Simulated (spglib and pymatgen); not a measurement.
**Mn2Ga2S5 in P-3m1**

Space group P-3m1 (No. 164); a = b = 3.728 Å, c = 15.333 Å, α = β = 90.00°, γ = 120.00°

| atom | site | symmetry | x | y | z |
|---|---|---|---|---|---|
| Mn | 2d | 3m. | 0.3333 | 0.6667 | 0.4019 |
| Ga | 2d | 3m. | 0.6667 | 0.3333 | 0.1714 |
| S | 1b | -3m. | 0.0000 | 0.0000 | 0.5000 |
| S | 2d | 3m. | 0.6667 | 0.3333 | 0.3169 |
| S | 2d | 3m. | 0.3333 | 0.6667 | 0.1059 |

In the conventional cell, repeated periodically, the Mn atom at (0.3333, 0.6667, 0.4019) of the first cell is removed; no atom relaxes.

What space group results, and how do the sites split?

Trigonal, point group 3m (order 6, from 12), Pearson symbol hP8. Sites in one of the equivalent settings:

Space group P3m1 (No. 156); a = 3.7279 Å, b = 3.7279 Å, c = 15.3335 Å, α = 90.00°, β = 90.00°, γ = 120.00°

```json
[
 {"atom": "Mn", "site": "1c", "symmetry": "3m.", "x": "0.6667", "y": "0.3333", "z": "0.5981"},
 {"atom": "Ga", "site": "1b", "symmetry": "3m.", "x": "0.3333", "y": "0.6667", "z": "0.8286"},
 {"atom": "Ga", "site": "1c", "symmetry": "3m.", "x": "0.6667", "y": "0.3333", "z": "0.1714"},
 {"atom": "S", "site": "1a", "symmetry": "3m.", "x": "0.0000", "y": "0.0000", "z": "0.5000"},
 {"atom": "S", "site": "1b", "symmetry": "3m.", "x": "0.3333", "y": "0.6667", "z": "0.6831"},
 {"atom": "S", "site": "1c", "symmetry": "3m.", "x": "0.6667", "y": "0.3333", "z": "0.3169"},
 {"atom": "S", "site": "1b", "symmetry": "3m.", "x": "0.3333", "y": "0.6667", "z": "0.1059"},
 {"atom": "S", "site": "1c", "symmetry": "3m.", "x": "0.6667", "y": "0.3333", "z": "0.8941"}
]
```

The structure is the DFT-relaxed one (GGA, GGA+U or r2SCAN) of Materials Project entry mp-1078896. By spglib and pymatgen, symprec 0.01 Å.
